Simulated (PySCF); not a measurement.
Gas-phase reaction: GeCl₂ + GeH₄ = 2 GeHCl + 2 H

Energies from PySCF, thermal terms from the rigid-rotor harmonic-oscillator model, ideal gas at 1 bar. † marks an energy on the PBE0/def2-TZVP geometry and frequencies; other levels use their own. MP2 freezes the core. 6-31G* has spherical d functions here. Open shells (unrestricted): H (multiplicity 2); the rest are closed-shell singlets. Ge: all electrons, no relativistic terms. GeHCl: computed as isolated molecules; such fragments, hydroxides, amides, oligomers or adducts are transient or little studied in the gas. MP2 isn't extrapolated to the basis-set limit.

HF/def2-TZVP† gives ΔH°(298 K) = 504 kJ.

Question: What do MP2/def2-TZVPP†, ωB97M-V/def2-TZVP†, HF/6-31G* give?

Answer: MP2/def2-TZVPP†: 617 kJ; ωB97M-V/def2-TZVP†: 613 kJ; HF/6-31G*: 494 kJ. For scale, ΔH°(298 K) is 504 kJ at this level, 613 kJ at ωB97M-V/def2-TZVP†, and runs from 494 to 676 kJ over the 20 levels computed.
